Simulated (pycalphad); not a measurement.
All values are pycalphad results on the COST 507 light-alloy database (1999) (1 atm), not direct measurements. The database dates from 1999; later assessments differ in places, in temperatures and in the compounds included.

**Question.** How does the equilibrium phase assembly of Sn-7.671Al (wt.%) change on cooling from 1327 °C to 87 °C?

**Answer.** 
| T (°C) | phases above | phases below |
|---|---|---|
| 500.5 | liquid | fcc + liquid |
| 229.2 | fcc + liquid | bct (Sn) + fcc |
Changes were sought between steps of 40 K, so a narrower field can be missed.
